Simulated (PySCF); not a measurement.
Gas-phase reaction: 3 H₂SiO + 2 H₂O₂ → Si₂O(OH)₆ + SiH₄

Method: PySCF energies plus ideal-gas RRHO corrections (1 bar). S°(298 K) at PBE0/def2-TZVP differs from the NASA 1993 table for H₂O₂ (-8 J/mol/K); whether the harmonic model or the table's entry is off was not settled. † marks an energy on the PBE0/def2-TZVP geometry and frequencies; other levels use their own. All species are closed-shell singlets. B3LYP is the form with VWN-RPA correlation. No R ln 2 is added for the mirror-image form of H₂O₂, Si₂O(OH)₆. H₂SiO, Si₂O(OH)₆: computed as isolated molecules; such fragments, hydroxides, amides, oligomers or adducts are transient or little studied in the gas. The harmonic model lacks anharmonicity and excited electronic states, which grow with temperature; levels with a mode under 35 cm⁻¹ are left out. Internal rotation in H₂O₂, Si₂O(OH)₆ is treated as a harmonic vibration of one conformer, which makes the entropy rough.

ΔH° and ΔS° at 298 K: B3LYP/def2-TZVP† -1760 kJ, -502 J/K; BLYP/def2-TZVP† -1629 kJ, -502 J/K; PBE/def2-SVP -1690 kJ, -516 J/K; PBE0/def2-SVP† -1813 kJ, -502 J/K.

Q: With the heat capacities included, give log10 K (1 bar) at 1000, 1200, 1400, 1800, 2000 K from B3LYP/def2-TZVP†, BLYP/def2-TZVP†, PBE/def2-SVP, PBE0/def2-SVP†.

A: 
```tsv
T (K)	B3LYP/def2-TZVP†	BLYP/def2-TZVP†	PBE/def2-SVP	PBE0/def2-SVP†
1000	66.8	59.9	62.4	69.6
1200	51.8	46.1	47.9	54.1
1400	41.1	36.2	37.7	43.1
1800	27.0	23.2	24.2	28.6
2000	22.1	18.7	19.5	23.5
```
